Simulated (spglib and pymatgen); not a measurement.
Space group P-62m (No. 189); a = b = 12.6353 Å, c = 3.5850 Å, α = β = 90.00°, γ = 120.00°

```csv
atom,site,symmetry,x,y,z
Zr,3g,m2m,0.8284,0.8284,0.5000
Zr,2c,-6..,0.3333,0.6667,0.0000
Zr,3f,m2m,0.0000,0.5444,0.0000
Mn,3g,m2m,0.2838,0.2838,0.5000
Mn,6j,m..,0.1984,0.3727,0.0000
Mn,6k,m..,0.1255,0.4681,0.5000
Mn,1a,-62m,0.0000,0.0000,0.0000
P,3f,m2m,0.1740,0.1740,0.0000
P,6k,m..,0.3206,0.4911,0.5000
P,3f,m2m,0.0000,0.3366,0.0000
```

### Question
List all atoms of the conventional cell.

### Answer
36 atoms, in fractional coordinates:

```csv
atom,x,y,z
Zr,0.0000,0.1716,0.5000
Zr,0.1716,0.0000,0.5000
Zr,0.8284,0.8284,0.5000
Zr,0.3333,0.6667,0.0000
Zr,0.6667,0.3333,0.0000
Zr,0.0000,0.5444,0.0000
Zr,0.4556,0.4556,0.0000
Zr,0.5444,0.0000,0.0000
Mn,0.0000,0.7162,0.5000
Mn,0.2838,0.2838,0.5000
Mn,0.7162,0.0000,0.5000
Mn,0.1743,0.8016,0.0000
Mn,0.1984,0.3727,0.0000
Mn,0.3727,0.1984,0.0000
Mn,0.6273,0.8257,0.0000
Mn,0.8016,0.1743,0.0000
Mn,0.8257,0.6273,0.0000
Mn,0.1255,0.4681,0.5000
Mn,0.3426,0.8745,0.5000
Mn,0.4681,0.1255,0.5000
Mn,0.5319,0.6574,0.5000
Mn,0.6574,0.5319,0.5000
Mn,0.8745,0.3426,0.5000
Mn,0.0000,0.0000,0.0000
P,0.0000,0.8260,0.0000
P,0.1740,0.1740,0.0000
P,0.8260,0.0000,0.0000
P,0.1705,0.6794,0.5000
P,0.3206,0.4911,0.5000
P,0.4911,0.3206,0.5000
P,0.5089,0.8295,0.5000
P,0.6794,0.1705,0.5000
P,0.8295,0.5089,0.5000
P,0.0000,0.3366,0.0000
P,0.3366,0.0000,0.0000
P,0.6634,0.6634,0.0000
```

Coordinates from mp-1196264 of the Materials Project (computed, not measured). Worked out with spglib and pymatgen to 0.01 Å.
